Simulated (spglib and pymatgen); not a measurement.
Space group Pnma (No. 62); a = 7.058 Å, b = 4.324 Å, c = 7.471 Å, α = β = γ = 90.00°

```csv
atom,site,symmetry,x,y,z
Nd,4c,.m.,0.0207,0.2500,0.1894
Ga,4c,.m.,0.1661,0.2500,0.5776
Co,4c,.m.,0.1967,0.7500,0.3967
```

**Question.** List all atoms of the conventional cell.

**Answer.** 12 atoms, in fractional coordinates:

```csv
atom,x,y,z
Nd,0.0207,0.2500,0.1894
Nd,0.4793,0.7500,0.6894
Nd,0.5207,0.2500,0.3106
Nd,0.9793,0.7500,0.8106
Ga,0.1661,0.2500,0.5776
Ga,0.3339,0.7500,0.0776
Ga,0.6661,0.2500,0.9224
Ga,0.8339,0.7500,0.4224
Co,0.1967,0.7500,0.3967
Co,0.3033,0.2500,0.8967
Co,0.6967,0.7500,0.1033
Co,0.8033,0.2500,0.6033
```

Coordinates from mp-1103578 of the Materials Project (computed, not measured). Worked out with spglib and pymatgen to 0.01 Å.
